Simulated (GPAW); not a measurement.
# Ti K ELNES/XANES of rock-salt (TiN)₁₋ₓ(TiC)ₓ at x = 0.75 from DFT, part 3 of 3

What does the Ti K edge look like in rock-salt (TiN)₁₋ₓ(TiC)ₓ at x = 0.75?

GPAW 26.7.0; X-ray absorption from dipole matrix elements to empty bands, plane-wave PAW PBE.

So far. Step 5 (Spectrum with XCH, Ti atom 1): Main maxima below 29 eV (height): 3.3 eV (0.40), 5.5 eV (0.53) and 17.4 eV (2.37). A K edge sees empty p states. The first eV above the zero hold little dipole weight, as the lowest empty bands are of d character; the main edge, of 4p character, rises through 0.6 near 10 eV above the zero. Step 5 (Spectrum with XCH, Ti atom 1): The total-energy difference is 4983.66 eV.

### Step 7. Spectrum with XCH, N atom 8

The holes are 6.1 Å apart. The excited electron is kept in the cell, where it fills the lowest empty states and screens the hole. After the field has converged, empty bands are computed with the density fixed and the dipole matrix elements are summed.

The absorber has 6 Ti at 2.15 Å (octahedral).

The input, xas.py:

```python
import numpy as np
from ase import Atoms
from ase.parallel import parprint, paropen
from gpaw import GPAW, PW, FermiDirac, Mixer, MixerDif, setup_paths
from gpaw.test import gen
setup_paths.insert(0, '.')
gen('N', name='fch1s', xcname='PBE', corehole=(1, 0, 1), write_xml=True)
from gpaw.mpi import world
world.barrier()

atoms = Atoms('TiCTiCTiCTiNTiCTiCTiNTiC',
    cell=[[0, 4.306, 4.306],
     [4.306, 0, 4.306],
     [4.306, 4.306, 0]],
    scaled_positions=[[0.0005151, 0.9999194, 0.0005994],
     [0.7499544, 0.2502067, 0.2502343],
     [0.9998718, 0.001118, 0.5002637],
     [0.7501374, 0.250454, 0.7501061],
     [0.0001472, 0.5002232, 0.9999353],
     [0.7499987, 0.7504502, 0.250026],
     [0.9998392, 0.4992348, 0.5002425],
     [0.7500113, 0.750372, 0.7501834],
     [0.5004036, 0.0016593, 0.9998778],
     [0.2500726, 0.2503039, 0.2501897],
     [0.5003809, 0.0001844, 0.5000865],
     [0.24989, 0.2503437, 0.7502019],
     [0.5000242, 0.4993611, 0.9998956],
     [0.2501086, 0.7505779, 0.2499367],
     [0.4995715, 0.5007571, 0.4997478],
     [0.2498511, 0.7504766, 0.7502742]],
    pbc=True)
atoms.calc = calc = GPAW(legacy_gpaw=True, mode=PW(500, force_complex_dtype=True), xc='PBE', setups={7: 'fch1s'},
    kpts={'size': (5, 5, 5), 'gamma': True}, occupations=FermiDirac(0.1),
    charge=-1, mixer=Mixer(0.1, 5, 50), maxiter=150,
    convergence={'density': 0.0001, 'eigenstates': 1e-6}, txt='scf.txt')
energy = atoms.get_potential_energy() + calc.get_reference_energy()
ef = calc.get_fermi_level()
out = dict(energy=energy, fermi=ef, forces=atoms.get_forces().tolist())
parprint(f'all-electron energy {energy:.4f} eV, Fermi level {ef:.4f} eV')
ev = np.array([[calc.get_eigenvalues(k, s) for k in range(len(calc.get_ibz_k_points()))] for s in range(calc.get_number_of_spins())])
out['homo'], out['lumo'], out['counts'] = ev[ev < ef].max(), ev[ev > ef].min(), sorted(set((ev < ef).sum((0, 2)).tolist()))
out['filled'] = (ev[:, 0] < ef).sum(1).tolist()

from ase.units import Ha
from gpaw.xas import dipole_matrix_elements
nb = int(calc.get_number_of_electrons() / 2) + 124
top, nb = nb, nb + 8 + nb // 12
nscf = calc.fixed_density(kpts={'size': (6, 6, 6), 'gamma': True}, nbands=nb,
    convergence={'bands': top, 'eigenstates': 5e-3}, maxiter=60, txt='nscf.txt')
cell = atoms.cell.array
ops = [cell.T @ U.T @ np.linalg.inv(cell.T) for U in nscf.wfs.kd.symmetry.op_scc]
E = np.arange(-6, 30, 0.1)
fwhm = np.interp(E, [4, 25], [0.9, 3.5])
Y, X, zero, highest = 0, 0, 1e9, 1e9
for spin in range(nscf.get_number_of_spins()):
    wfs = nscf.wfs
    mine = wfs.bd.get_slice()  # this rank's bands
    A = dipole_matrix_elements(wfs.setups[7])
    eps = np.zeros((wfs.kd.nibzkpts, nb))
    d = np.zeros((3, A.shape[1], wfs.kd.nibzkpts, nb), complex)
    for kpt in wfs.kpt_u:
        if kpt.s == spin and 7 in kpt.P_ani:
            eps[kpt.k, mine] = kpt.eps_n * Ha
            d[:, :, kpt.k, mine] = (kpt.weight * wfs.nspins / 2) ** 0.5 * np.inner(A, kpt.P_ani[7])
    world.sum(eps)
    world.sum(d)
    T = np.einsum('amkn,bmkn->abkn', d, d.conj()).real
    T = sum(np.einsum('ai,ijkn,bj->abkn', R, T, R) for R in ops) / len(ops)
    empty = eps > ef
    zero, highest = min(zero, eps[empty].min()), min(highest, eps[:, top - 1].min())
    lines = [(eps, T, empty)] if spin == 0 else lines + [(eps, T, empty)]
for eps, T, empty in lines:
    f = np.einsum('aakn->akn', T).reshape(3, -1)
    x = eps.ravel() - zero
    w = np.interp(x, E, fwhm) / 2.35482
    g = np.exp(-0.5 * ((E[:, None] - x) / w) ** 2) / (w * (2 * np.pi) ** 0.5)
    Y = Y + (f * empty.ravel()) @ g.T
    X = X + (f * ~empty.ravel()) @ g.T
out.update(E=E.round(2).tolist(), xas=Y.tolist(), xes=X.tolist(), zero=zero, valid=highest - zero, nk=len(eps), nb=nb)
for i in range(0, len(E), 10):
    parprint(f'{E[i]:7.2f}', *(f'{v:10.3e}' for v in Y[:, i]))
import json
with paropen('out.json', 'w') as f:
    json.dump(out, f)
```

The run is started by

```sh
OMP_NUM_THREADS=1 mpirun -n 4 gpaw python xas.py
```

Numbers of over 12 decimals in the logs are rounded to 6 here.

The log of the run:

```text
Input parameters:
  charge: -1
  convergence: {density: 0.0001,
                eigenstates: 1e-06}
  kpts: {gamma: True,
         size: (5, 5, 5)}
  maxiter: 150
  mixer: {backend: pulay,
          beta: 0.1,
          method: separate,
          nmaxold: 5,
          weight: 50}
  mode: {ecut: 500.0,
         force_complex_dtype: True,
         name: pw}
  occupations: {fixmagmom: False,
[...]
*p    :     0.078644
*d    :     0.000000
--------------------------------

Diagonalizing with gridspacing h=0.050

state   all-electron     PAW
-------------------------------
2s:      -1.344151    -1.345632
2p:      -0.921356    -0.925433
*d:                   -0.065555
*f:                   -0.013847
-------------------------------
all-electron energy -194657.6766 eV, Fermi level 11.0936 eV
[...]
28.00  1.265e-04  1.242e-04  1.263e-04
  29.00  1.463e-04  1.408e-04  1.461e-04
[key lines of the parts left out:]
Converged after 25 iterations.
Dipole moment: (-0.055672, 0.165724, -0.065354) |e|*Ang
Free energy:   -156.687079
Fermi level: 11.09356
```

Run time: 9.5 min. Hardware: 4 MPI ranks of Intel Xeon Platinum 8223CL at 3.00GHz (Skylake/Cascade Lake), shared host; peak memory 1.1 GiB.

The N K spectrum, N atom 8, excited-electron core hole (neutral cell) (energy from the lowest empty level; intensity scaled to a mean of 1 over the first 20 eV):

| E (eV) | isotropic | ε ∥ x | ε ∥ y |
| --- | --- | --- | --- |
| -2.0 | 0.00 | 0.00 | 0.00 |
| -1.0 | 0.01 | 0.01 | 0.00 |
| 0.0 | 0.51 | 0.53 | 0.47 |
| 1.0 | 1.41 | 1.37 | 1.50 |
| 2.0 | 2.63 | 2.70 | 2.50 |
| 3.0 | 1.42 | 1.39 | 1.46 |
| 4.0 | 0.42 | 0.41 | 0.46 |
| 5.0 | 0.95 | 1.02 | 0.82 |
| 6.0 | 1.40 | 1.36 | 1.47 |
| 7.0 | 0.45 | 0.37 | 0.61 |
| 8.0 | 0.21 | 0.22 | 0.17 |
| 9.0 | 0.58 | 0.66 | 0.42 |
| 10.0 | 1.13 | 1.19 | 1.00 |
| 11.0 | 1.54 | 1.56 | 1.52 |
| 12.0 | 1.80 | 1.80 | 1.79 |
| 13.0 | 1.74 | 1.69 | 1.83 |
| 14.0 | 1.12 | 1.08 | 1.21 |
| 15.0 | 0.68 | 0.65 | 0.74 |
| 16.0 | 0.46 | 0.43 | 0.52 |
| 17.0 | 0.41 | 0.40 | 0.44 |
| 18.0 | 0.46 | 0.45 | 0.47 |
| 19.0 | 0.47 | 0.48 | 0.47 |
| 20.0 | 0.46 | 0.47 | 0.43 |
| 21.0 | 0.41 | 0.43 | 0.39 |
| 22.0 | 0.35 | 0.36 | 0.34 |
| 23.0 | 0.31 | 0.31 | 0.31 |
| 24.0 | 0.32 | 0.32 | 0.31 |
| 25.0 | 0.40 | 0.40 | 0.39 |
| 26.0 | 0.56 | 0.57 | 0.55 |
| 27.0 | 0.81 | 0.82 | 0.81 |
| 28.0 | 1.06 | 1.07 | 1.05 |
| 29.0 | 1.22 | 1.23 | 1.19 |

Main maxima below 24 eV (height): 2.3 eV (2.78), 5.8 eV (1.45), 12.5 eV (1.85) and 18.8 eV (0.48). A K edge sees empty p states; the first features are N p mixed into the empty d states of the Ti neighbours, and the broad ones above probably into the cations' higher empty bands.

The total-energy difference is 404.94 eV. One term is added: -7.82 eV, since the hole is spin-paired here and a spin-polarised one costs that much less in the free atom (computed apart). The photon energy is then 397.12 eV. The functional leaves an error of a few eV in such absolute values.

### Step 8. Outcome

| Item | Value |
| --- | --- |
| absorber and edge | Ti K, atom 1 of the ground-state input (counted from 1) |
| surroundings | 1 N at 2.15 Å and 5 C at 2.15 Å (octahedral) |
| highest intensity below 24 eV | 17.4 eV above the zero, height 2.37 |
| photon energy of the zero, with the added terms | 4960.8 eV (raw 4983.7 eV; uncertain by a few eV) |

What this shows: The Ti K edge of atom 1, with 1 N at 2.15 Å and 5 C at 2.15 Å (octahedral), has its highest intensity of the first 24 eV at 17.4 eV above the zero, near 4978 eV in photon energy (uncertain by a few eV), 2.4 times the mean level of the first 20 eV (Gaussian full width 0.94 eV up to 4 eV, rising linearly to 3.5 eV at 25 eV). At the Ti K edge of atom 1 polarisation matters most near 16.9 eV, where the curves differ by 0.3 on this scale. The strongest dipole feature below the main edge lies at 5.5 eV (height 0.53); the site lacks an inversion centre, which allows local p–d mixing besides the mixing with the neighbours' empty states; the run doesn't separate the two. Quadrupole 1s→3d transitions, which feed the pre-edge, are not in the dipole spectrum. The holes are only 6.1 Å apart, so the shape is probably not converged with cell size; no larger cell was run here.

[Banner, clock and machine lines of the logs are left out without a mark of their own.]

[Logs are printed without paths, hosts, clocks, repeated set-up lines and the standing remarks that a program may print on its own settings, such as how far it seeks lower states.]

[Hosts, paths, dates, database ids (printed as entryN), source tags and the programs' standing remarks are cut or masked in the printed files.]

[Lists of maxima count a maximum above −3 eV only where it reaches 4 % of the highest in the window and stands out from its surroundings by 2 % of it (1.5 % where it reaches 55 %); shoulders and weaker maxima are passed over, and of the rest the first, up to two pre-edge ones and the few strongest are named.]
